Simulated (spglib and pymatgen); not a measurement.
```cif
data_C8Ce4Co4
_chemical_formula_sum 'Ce4 Co4 C8'
_space_group_name_H-M_alt 'Cc'
_space_group_IT_number 9
_space_group_name_Hall 'C -2yc'
_cell_length_a 5.32392
_cell_length_b 5.33676
_cell_length_c 7.35628
_cell_angle_alpha 90.000
_cell_angle_beta 101.345
_cell_angle_gamma 90.000
loop_
_atom_site_label
_atom_site_type_symbol
_atom_site_symmetry_multiplicity
_atom_site_Wyckoff_symbol
_atom_site_fract_x
_atom_site_fract_y
_atom_site_fract_z
_atom_site_occupancy
Ce1 Ce 4 a 0.00040 0.06873 0.00054 1
Co1 Co 4 a 0.05622 0.57025 0.19526 1
C1 C 4 a 0.48169 0.07622 0.92738 1
C2 C 4 a 0.32822 0.18207 0.77376 1
```

### Question
Compute the powder pattern for Mo Kα radiation (λ = 0.71073 Å).

### Answer
Simulated powder pattern, Mo Kα, λ = 0.71073 Å (kinematic, ideal powder, no thermal factors, no anomalous dispersion; the 30 strongest lines at most, above 1 %, up to 2θ = 45°):

```tsv
2θ (°)	d (Å)	I/Imax (%)	hkl
10.93	3.732	31	(110)
11.31	3.606	32	(002)
13.00	3.139	24	(111)
14.60	2.797	100	(-1 1 2)
15.31	2.668	32	(020)
15.65	2.610	67	(200)
16.33	2.503	58	(021)
16.83	2.428	94	(112)
17.43	2.345	31	(-2 0 2)
18.90	2.164	18	(-1 1 3)
19.07	2.145	11	(022)
21.89	1.871	37	(-2 2 1)
21.96	1.866	25	(220)
22.73	1.803	18	(004)
23.28	1.761	10	(-2 2 2)
23.46	1.748	11	(221)
23.83	1.721	25	(-1 1 4)
24.67	1.663	10	(-1 3 1)
24.81	1.654	11	(310)
25.29	1.623	13	(-3 1 2)
25.39	1.617	17	(131)
26.67	1.541	10	(114)
28.94	1.422	22	(-1 3 3)
29.26	1.407	18	(312)
30.49	1.351	16	(-3 1 4)
30.76	1.340	17	(133)
31.43	1.312	15	(041)
34.51	1.198	10	(331)
34.77	1.189	13	(-2 4 1)
35.23	1.174	11	(-3 3 3)
```

Structure: Materials Project mp-20753, relaxed with DFT. (spglib and pymatgen; tolerance 0.01 Å.)
